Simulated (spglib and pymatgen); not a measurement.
# SnS: a form to analyse

SnS: orthorhombic, a = 11.0151 Å, b = 5.7826 Å, c = 5.8800 Å, α = 90.00°, β = 90.00°, γ = 90.00°.

Problem. Compute d for (313) and (100) and their interplanar angle.

Solution. d(313) = 1.657 Å, d(100) = 11.015 Å, angle between normals 63.2°; both lie in the zone [0 3 -1].

Problem. Give the spacings of the planes (2 -2 3) and (021) and the angle between them.

Solution. d(2 -2 3) = 1.556 Å, d(021) = 2.595 Å, angle between normals 97.6°; both lie in the zone [-4 -1 2].

Problem. Give the spacings of the planes (3 -1 -2) and (3 1 -1) and the angle between them.

Solution. d(3 -1 -2) = 2.133 Å, d(3 1 -1) = 2.742 Å, angle between normals 53.3°; both lie in the zone [1 -1 2].

The structure is the DFT-relaxed one (GGA, GGA+U or r2SCAN) of Materials Project entry mp-8781. Analysis: spglib and pymatgen, 0.01 Å.
